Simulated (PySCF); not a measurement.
CH$_{6}$AlAsO (SMILES [CH3][Al]([OH])[AsH2]), singlet, geometry from GFN2-xTB (such geometries of metal compounds can be far from the true shape); DF-PBE0/pcseg-1 run with PySCF.

Input for PySCF:
```python
from pyscf import gto, scf, dft

mol = gto.M(
    atom='''
Al    0.75855693    0.66006423   -0.07162037
As   -1.06441577   -0.89895565    0.22148264
H    -0.08264280   -1.91316925   -0.32838804
H    -1.49166910   -0.59046803   -1.19409243
C     0.84542290    2.11347645   -1.44754194
H     1.60670975    1.91489665   -2.20938682
H     1.11702994    3.07161896   -0.99278890
H    -0.09902618    2.26702365   -1.97811470
O     2.04106940    0.41384369    0.94064304
H     2.81298626    0.34319130    1.48501597
''',
    basis='pcseg-1',
    verbose=4,
    max_memory=1800,
)

mf = dft.RKS(mol)
mf.xc = 'pbe0'
mf = mf.density_fit(auxbasis='def2-universal-jkfit')
mf.kernel()
```

Output, abridged:

```
PySCF version 2.14.0

[INPUT] verbose = 4
[INPUT] num. atoms = 10
[INPUT] num. electrons = 66
[INPUT] charge = 0
[INPUT] spin (= nelec alpha-beta = 2S) = 0
[INPUT] symmetry False subgroup None
[INPUT] Mole.unit = angstrom
[INPUT] Symbol           X                Y                Z      unit          X                Y                Z       unit  Magmom
[INPUT]  1 Al     0.758556930000   0.660064230000  -0.071620370000 AA    1.433464847591   1.247340619322  -0.135342884240 Bohr   0.0
[INPUT]  2 As    -1.064415770000  -0.898955650000   0.221482640000 AA   -2.011454287968  -1.698779976630   0.418541530946 Bohr   0.0
[INPUT]  3 H     -0.082642800000  -1.913169250000  -0.328388040000 AA   -0.156172258167  -3.615365912440  -0.620563458183 Bohr   0.0
[INPUT]  4 H     -1.491669100000  -0.590468030000  -1.194092430000 AA   -2.818846067476  -1.115822862011  -2.256507660116 Bohr   0.0
[INPUT]  5 C      0.845422900000   2.113476450000  -1.447541940000 AA    1.597617740436   3.993891661218  -2.735457820422 Bohr   0.0
[INPUT]  6 H      1.606709750000   1.914896650000  -2.209386820000 AA    3.036241389168   3.618630225347  -4.175135993024 Bohr   0.0
[INPUT]  7 H      1.117029940000   3.071618960000  -0.992788900000 AA    2.110880659539   5.804518593421  -1.876099120508 Bohr   0.0
[INPUT]  8 H     -0.099026180000   2.267023650000  -1.978114700000 AA   -0.187132359362   4.284053816412  -3.738095025976 Bohr   0.0
[INPUT]  9 O      2.041069400000   0.413843690000   0.940643040000 AA    3.857062167230   0.782051232479   1.777557726578 Bohr   0.0
[INPUT] 10 H      2.812986260000   0.343191300000   1.485015970000 AA    5.315773623565   0.648537565333   2.806273473905 Bohr   0.0

nuclear repulsion = 301.451870835993
number of shells = 24
number of NR pGTOs = 218
number of NR cGTOs = 103
basis = pcseg-1
ecp = {}

******** <class 'pyscf.df.df_jk.DFRKS'> ********
method = DFRKS
initial guess = minao
damping factor = 0
level_shift factor = 0
DIIS = <class 'pyscf.scf.diis.CDIIS'>
diis_start_cycle = 1
diis_space = 8
diis_damp = 0
SCF conv_tol = 1e-09
SCF conv_tol_grad = None
SCF max_cycles = 50
direct_scf = False
XC library pyscf.dft.libxc version 7.1.2
    S. Lehtola, C. Steigemann, M. J. T. Oliveira, and M. A. L. Marques,  SoftwareX 7, 1–5 (2018)
XC functionals = pbe0
    C. Adamo and V. Barone,  J. Chem. Phys. 110, 6158 (1999)
    M. Ernzerhof and G. E. Scuseria,  J. Chem. Phys. 110, 5029 (1999)
radial grids:
    Treutler-Ahlrichs [JCP 102, 346 (1995); DOI:10.1063/1.469408] (M4) radial grids

becke partition: Becke, JCP 88, 2547 (1988); DOI:10.1063/1.454033
pruning grids: <function nwchem_prune>
grids dens level: 3
symmetrized grids: False
atomic radii adjust function: <function treutler_atomic_radii_adjust>
small_rho_cutoff = 0
Set gradient conv threshold to 3.16228e-05
Initial guess from minao.
tot grids = 126656
******** <class 'pyscf.df.df.DF'> ********
auxbasis = def2-universal-jkfit
init E= -2593.73570551038
  HOMO = -0.291207529473964  LUMO = -0.0603515236200862  gap/eV = 6.28191
cycle= 1 E= -2594.3848071555  delta_E= -0.649  |g|= 0.77  |ddm|= 3.02
  HOMO = -0.155523285721068  LUMO = 0.00937363576703509  gap/eV = 4.48707
cycle= 2 E= -2594.17171061494  delta_E= 0.213  |g|= 1.28  |ddm|= 1.58
  HOMO = -0.243637617911572  LUMO = -0.0143246387446565  gap/eV = 6.23992
cycle= 3 E= -2594.50150797744  delta_E= -0.33  |g|= 0.12  |ddm|= 1.09
  HOMO = -0.25605084612154  LUMO = -0.0145886846643415  gap/eV = 6.57052
cycle= 4 E= -2594.50464662519  delta_E= -0.00314  |g|= 0.0462  |ddm|= 0.152
  HOMO = -0.25433399903413  LUMO = -0.0135472482478072  gap/eV = 6.55214
cycle= 5 E= -2594.50519916148  delta_E= -0.000553  |g|= 0.00792  |ddm|= 0.0453
  HOMO = -0.25330113772819  LUMO = -0.0133069157352717  gap/eV = 6.53058
cycle= 6 E= -2594.5052169462  delta_E= -1.78e-05  |g|= 0.00233  |ddm|= 0.0155
  HOMO = -0.25344488371589  LUMO = -0.0132455811008279  gap/eV = 6.53616
cycle= 7 E= -2594.50521862097  delta_E= -1.67e-06  |g|= 0.000424  |ddm|= 0.00427
  HOMO = -0.25344728884284  LUMO = -0.0132874710136055  gap/eV = 6.53508
cycle= 8 E= -2594.50521868522  delta_E= -6.43e-08  |g|= 8.2e-05  |ddm|= 0.000764
  HOMO = -0.253440785262499  LUMO = -0.0132753911863004  gap/eV = 6.53523
cycle= 9 E= -2594.50521868797  delta_E= -2.74e-09  |g|= 2.02e-05  |ddm|= 0.000165
  HOMO = -0.253443634260791  LUMO = -0.0132779944093384  gap/eV = 6.53524
cycle= 10 E= -2594.50521868812  delta_E= -1.59e-10  |g|= 5.36e-06  |ddm|= 3.78e-05
  HOMO = -0.253443356780882  LUMO = -0.0132771035490107  gap/eV = 6.53526
Extra cycle  E= -2594.50521868813  delta_E= -2.27e-12  |g|= 6.45e-06  |ddm|= 1.4e-05
converged SCF energy = -2594.50521868813
```
